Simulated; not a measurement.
Molecule: sum formula MoOH (charge 0, sextet). The spin state was set by rule; other spins were not relaxed. 
Structure (B3LYP-D3(BJ)/def2-TZVP minimum search):
```xyz
3

Mo    -0.0308    -0.0098    -0.3489
O      0.0488     0.0496     1.5788
H      0.9042     0.0159     2.0233
```
Charge 0, spin multiplicity 6.

Computed values are from the program. Cores are frozen in the correlated levels unless marked. UHF or UKS for open shells. No spin-orbit coupling. The frozen core is the preceding noble-gas configuration, with the filled d and f shells of earlier blocks. In def2 rows, elements after Kr have scalar-relativistic effective core potentials. CBS marks a two-point X^-3 extrapolation of the correlation energy; Hartree-Fock from the larger set.

### Question
What is the T1 diagnostic at CCSD/def2-QZVPPD?

### Answer
0.028.

### Question
What is the vertical ionisation energy (to the quintet) at CCSD(T)/CBS(def2-TZVPPD,def2-QZVPPD)?

### Answer
7.54 eV.

### Question
What is the total energy at CCSD(T)/CBS(def2-TZVPPD,def2-QZVPPD)?

### Answer
-143.4736 Eh.

### Question
What is the dipole moment at CCSD(T)/def2-SVPD?

### Answer
2.56 D.

### Question
What is the atomisation energy De at CCSD(T)/CBS(def2-TZVPPD,def2-QZVPPD)?

### Answer
191.4 kcal/mol.
